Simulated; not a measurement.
Input:

Input for the program:
```yaml
crystal:
  periodic: [false, false, false]
  atoms:
    - {symbol: B, position_ang: [-0.28913507, 0.24781066, 0.36912709]}
    - {symbol: F, position_ang: [-0.92344750, -0.54986262, -0.47887788]}
    - {symbol: O, position_ang: [1.02991167, 0.46492650, 0.35076032]}
    - {symbol: H, position_ang: [1.51740945, -0.00970168, -0.34181709]}
basis:
  gaussian:
    orbitals: cc-pVTZ
magnetization: {spin_polarized: true, initial_magnetization: 1}
correlation: {method: ccsd_t, electrons: outside_noble_gas}
```

### Question
What final total energy does it print?

### Answer
-200.28668 Eh (CCSD(T)/cc-pVTZ). The basis has 104 functions.

It need not be the lowest isomer of its formula.
